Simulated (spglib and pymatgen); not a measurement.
Sn2Bi2O7: cubic, a = 10.6220 Å, b = 10.6220 Å, c = 10.6220 Å, α = 90.00°, β = 90.00°, γ = 90.00°.

Compute d for (3 3 -1) and (132) and their interplanar angle.

d(3 3 -1) = 2.437 Å, d(132) = 2.839 Å, angle between normals 52.2°; both lie in the zone [9 -7 6].

Give the spacings of the planes (0 1 -1) and (3 1 -1) and the angle between them.

d(0 1 -1) = 7.511 Å, d(3 1 -1) = 3.203 Å, angle between normals 64.8°; both lie in the zone [0 -1 -1].

Compute d for (3 1 -1) and (-1 1 2) and their interplanar angle.

d(3 1 -1) = 3.203 Å, d(-1 1 2) = 4.336 Å, angle between normals 119.5°; both lie in the zone [3 -5 4].

Coordinates from mp-23372 of the Materials Project (computed, not measured). Analysis: spglib and pymatgen, 0.01 Å.
